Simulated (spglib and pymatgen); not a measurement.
Film: Te2Os, Pa-3 (No. 205), a = b = c = 6.4390 Å, α = β = γ = 90.00°.

Substrate: Si, Fd-3m, origin choice 1 (No. 227), a = b = c = 5.4437 Å, α = β = γ = 90.00°; face (111).

Q: Find a small coincidence cell for low-index faces of Te2Os on Si (111), and its misfit.

A: Several could match; the one computed here: lattice matching after Zur and McGill, cells up to 250 Å², about 3 % in length and 1 % in angle, strain as put on the film; geometry alone, chemistry at the interface ignored.

```tsv
film face	film meshes	substrate meshes	area (Å²)	side 1 (Å)	side 2 (Å)	angle (°)	strain 1 (%)	strain 2 (%)
(001)	none	–	–	–	–	–	–	–
(110)	none	–	–	–	–	–	–	–
(111)	3	16	205.3	15.40	15.40	60.0	-2.4	-2.4
(211)	none	–	–	–	–	–	–	–
```

Si: Structure: Materials Project mp-149, relaxed with DFT.

The structure is the DFT-relaxed one (GGA, GGA+U or r2SCAN) of Materials Project entry mp-2142. By spglib and pymatgen, symprec 0.01 Å.
